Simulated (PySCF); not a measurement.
Gas-phase reaction: AlH3.NH3 → AlH3 + NH3

Computed with PySCF and rigid-rotor harmonic-oscillator thermochemistry at 1 bar. † marks an energy on the PBE0/def2-TZVP geometry and frequencies; other levels use their own. MP2 freezes the core. All species are closed-shell singlets. Adducts (AlH3.NH3) have no counterpoise correction, and HF, PBE, BLYP, B3LYP and PBE0 lack dispersion. AlH3.NH3, AlH3: computed as isolated molecules; such fragments, hydroxides, amides, oligomers or adducts are transient or little studied in the gas. MP2 isn't extrapolated to the basis-set limit; its ΔH°(298 K) is 134.8 kJ in def2-SVP and 116.5 kJ in def2-TZVPP. The harmonic model lacks anharmonicity and excited electronic states, which grow with temperature; levels with a mode under 35 cm⁻¹ are left out.

```
level               ΔE electronic, kJ  ΔH°(298 K), kJ  ΔS°(298 K), J/K  ΔG°(2500 K), kJ
------------------  -----------------  --------------  ---------------  ---------------
MP2/def2-TZVPP†                   127             117              130             -176
PBE/def2-SVP                      146             136              130             -155
PBE0/def2-QZVP†                   125             114              130             -178
r2SCAN/def2-TZVP†                 133             123              130             -170
ωB97M-V/def2-TZVP†                129             118              130             -174
```
ΔH° is lowest at PBE0/def2-QZVP† and highest at PBE/def2-SVP. No reference value is set beside these.
